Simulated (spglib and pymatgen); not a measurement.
# TcO2 in P2₁/c

```cif
data_O8Tc4
_chemical_formula_sum 'Tc4 O8'
_space_group_name_H-M_alt 'P21/c'
_space_group_IT_number 14
_space_group_name_Hall '-P 2ybc'
_cell_length_a 5.49346
_cell_length_b 4.78907
_cell_length_c 5.54184
_cell_angle_alpha 90.000
_cell_angle_beta 118.506
_cell_angle_gamma 90.000
loop_
_atom_site_label
_atom_site_type_symbol
_atom_site_symmetry_multiplicity
_atom_site_Wyckoff_symbol
_atom_site_fract_x
_atom_site_fract_y
_atom_site_fract_z
_atom_site_occupancy
Tc1 Tc 4 e 0.23495 0.50534 0.21985 1
O1 O 4 e 0.10835 0.21129 0.37776 1
O2 O 4 e 0.39534 0.80886 0.09039 1
```

Task: Decompose the zone-centre vibrations into irreducible representations and say which are IR or Raman active.

Result: Point group 2/m, 12 atoms in the primitive cell, 36 modes. Γ = 9Ag + 9Bg + 9Au + 9Bu. Acoustic: Au + 2Bu. IR active: 8Au + 7Bu. Raman active: 9Ag + 9Bg. Silent: none. (Labels as in phonopy's character tables, standard setting.)

The structure is the DFT-relaxed one (GGA, GGA+U or r2SCAN) of Materials Project entry mp-33137. By spglib and pymatgen, symprec 0.01 Å.
